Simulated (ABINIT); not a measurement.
```
CELL_PARAMETERS angstrom
      4.63327     0.00000     0.00000
     -2.31664     4.01253     0.00000
      0.00000     0.00000     7.60243
ATOMIC_POSITIONS crystal
  Cd 0.33333 0.66667 0.00036
  Cd 0.66667 0.33333 0.50036
  Te 0.33333 0.66667 0.37464
  Te 0.66667 0.33333 0.87464
```

Computed with PBEsol, PAW (JTH v2.0 PBE PAW, files made for PBE) (plane waves; ABINIT).

The set-up and first iterations of an ABINIT log for CdTe (P6_3mc, 4 atoms in the cell):

```
 Symmetries : space group P6_3 m c (#186); Bravais hP (primitive hexag.)

 -outvars: echo values of preprocessed input variables --------
            acell      1.0000000000E+00  1.0000000000E+00  1.0000000000E+00 Bohr
           diemac      4.00000000E+00
             ecut      2.00000000E+01 Hartree
              ixc     -116133
         kptrlatt        6    0    0      0    6    0      0    0    3
          kptrlen      4.30995317E+01
            natom           4
            nband          20
            ngfft          36      36      60
          ngfftdg          50      50      90
             nkpt          14
            nstep          80
             nsym          12
           ntypat           2
        pawecutdg      4.00000000E+01 Hartree
            rprim      8.7556118823E+00 -1.2090000000E-07  0.0000000000E+00
                      -4.3778058365E+00  7.5825823762E+00  0.0000000000E+00
   [... lines left out ...]
           useylm           1
             xred      3.3333333553E-01  6.6666666886E-01  3.6000218839E-04
                       6.6666666886E-01  3.3333333553E-01  5.0036000219E-01
                       3.3333333553E-01  6.6666666886E-01  3.7464000383E-01
                       6.6666666886E-01  3.3333333553E-01  8.7464000383E-01
            znucl       48.00000   52.00000

== DATASET  1 ==================================================================

 Real(R)+Recip(G) space primitive vectors, cartesian coordinates (Bohr,Bohr^-1):
 R(1)=  8.7556119 -0.0000001  0.0000000  G(1)=  0.1142125  0.0659406  0.0000000
 R(2)= -4.3778058  7.5825824  0.0000000  G(2)=  0.0000000  0.1318812  0.0000000
 R(3)=  0.0000000  0.0000000 14.3665106  G(3)=  0.0000000  0.0000000  0.0696063
 Unit cell volume ucvol=  9.5379476E+02 bohr^3
 Angles (23,13,12)=  9.00000000E+01  9.00000000E+01  1.20000000E+02 degrees

 Coarse grid specifications (used for wave-functions):

 getcut: wavevector=  0.0000  0.0000  0.0000  ngfft=  36  36  60
         ecut(hartree)=     20.000   => boxcut(ratio)=   2.04238

 Fine grid specifications (used for densities):

 getcut: wavevector=  0.0000  0.0000  0.0000  ngfft=  50  50  90
         ecut(hartree)=     40.000   => boxcut(ratio)=   2.00634

   9.79188531E+03                                ecore*ucvol(ha*bohr**3)

_setup2: Arith. and geom. avg. npw (full set) are    4075.083    4075.075
--- !BeginCycle
solver: {iscf: 17, nstep: 80, nline: 4, wfoptalg: 10, }
tolerances: {tolvrs: 1.00E-11, }
...

     iter   Etot(hartree)      deltaE(h)  residm     nres2
 ETOT  1  -111.49500966599    -1.115E+02 2.110E-01 5.050E+00
 ETOT  2  -111.86161343387    -3.666E-01 1.910E-02 2.918E+00
 ETOT  3  -111.84476921222     1.684E-02 4.093E-03 2.733E-01
 ETOT  4  -111.84445894505     3.103E-04 1.493E-03 1.429E-02
 ETOT  5  -111.84500479555    -5.459E-04 2.773E-04 3.230E-03
```

Will this run converge, and how will it end?

The run converged in 55 iterations. Convergence of the loop says nothing yet on basis, mesh or lower states. It ends on: free energy E − TS -3043.47 eV; top of the valence band (on the code's own zero) -2.94 eV; gap on the k-point mesh 0.59 eV; pressure -1.19 GPa; largest force (vector length) 0.003 eV/Å. The log goes on:

```
   [... 46 lines left out ...]
 ETOT 52  -111.84551816013     3.737E-12 2.154E-09 1.557E-10
 ETOT 53  -111.84551816012     7.972E-12 1.626E-09 1.737E-10
 ETOT 54  -111.84551816014    -1.711E-11 1.479E-09 8.933E-11
 ETOT 55  -111.84551816013     4.462E-12 1.143E-09 5.186E-12
 At SCF step   55       nres2   =  5.19E-12 < tolvrs=  1.00E-11 =>converged.

 Cartesian components of stress tensor (hartree/bohr^3)
  sigma(1 1)=  4.01260268E-05  sigma(3 2)=  0.00000000E+00
  sigma(2 2)=  4.01260268E-05  sigma(3 1)=  0.00000000E+00
  sigma(3 3)=  4.15458376E-05  sigma(2 1)=  7.47612605E-14

 ----iterations are completed or convergence reached----

 reduced coordinates (array xred) for    4 atoms
       0.333333335526      0.666666668864      0.000360002188
       0.666666668859      0.333333335531      0.500360002188
       0.333333335526      0.666666668864      0.374640003825
       0.666666668859      0.333333335531      0.874640003825
 cartesian forces (eV/Angstrom) at end:
    1     -0.00000000000000     0.00000000000000    -0.00347590843991
    2      0.00000000000000     0.00000000000000    -0.00347590843991
    3      0.00000000000000    -0.00000000000000     0.00347590843991
   [... lines left out ...]
 Fermi (or HOMO) energy (hartree) =  -0.10819   Average Vxc (hartree)=  -0.30964
   [... lines left out ...]
Ewald energy        : -7.57660571541055E+01
psp_core            :  1.02662393497181E+01
local_psp           : -9.37792295443275E+01
total_energy        : -1.11845517913296E+02
total_energy_eV     : -3.04347132095919E+03
...

-Cartesian components of stress tensor (GPa)         [Pressure= -1.1945E+00 GPa]
- sigma(1 1)=  1.18054827E+00  sigma(3 2)=  0.00000000E+00
- sigma(2 2)=  1.18054827E+00  sigma(3 1)=  0.00000000E+00
- sigma(3 3)=  1.22232054E+00  sigma(2 1)=  2.19955185E-09

 Calculation completed.
```

The starting cell comes from a database of computed structures (which also holds hypothetical and non-ambient phases and stackings), without a prior relaxation at this level. Spin-orbit coupling is off. The potentials were made for another functional than the one used.

The run was DFT, PBEsol, plane waves, PAW (JTH v2.0 PBE PAW, files made for PBE). Main settings of its input:

pseudos: [Cd.GGA_PBE-JTH.xml, Te.GGA_PBE-JTH.xml]
ecut: 40 Ry
pawecutdg: 80 Ry
ixc: -116133
occopt: 1
ngkpt: 6 6 3
nshiftk: 1
shiftk: 0 0 0
potentials: JTH v2.0 PBE PAW
nband: 20
kptopt: 1
nstep: 80

These are the values that this program gave, and no reference: the one-centre exchange-correlation terms come from a truncated expansion.
